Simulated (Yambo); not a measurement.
Data:

```
Cs2PtC2
1.0
    5.70110     0.00000     0.00000
   -2.85055     4.93730     0.00000
    0.00000     0.00000     5.21268
C Cs Pt
2 2 1
Direct
  0.00000   0.00000   0.37828
  0.00000   0.00000   0.62172
  0.33333   0.66667   0.27555
  0.66667   0.33333   0.72445
  0.00000   0.00000   0.00000
```

Workflow: LDA (pw.x of Quantum ESPRESSO, ONCV potentials, without SOC), then G0W0 in Yambo (3×3×2 Γ-centred k mesh, bands 5 to 206 and a 7 Ry block in the screening, 206 bands in G with the Bruneval-Gonze terminator, plasmon pole fitted at 27.2 eV).

Q: Give the LDA and G0W0 gaps between the band edges found on this mesh, and say where the edges lie.

A: Edges: (0, 0.333, -0.5) → A. LDA: 1.17 eV; G0W0: 2.03 eV. Nearest settings tried, and what they do to the gap: 160 bands in W, 160 bands in G: +6 meV; 6 Ry block (277 vectors against 327): -11 meV; 3×3×4 mesh: -180 meV. So the settings aren't converged at that level. The k mesh is coarse. Spin-orbit coupling is left out, which matters for elements this heavy: edges can move by tenths of an eV.

Geometry of the Materials Project entry, not relaxed at this level.
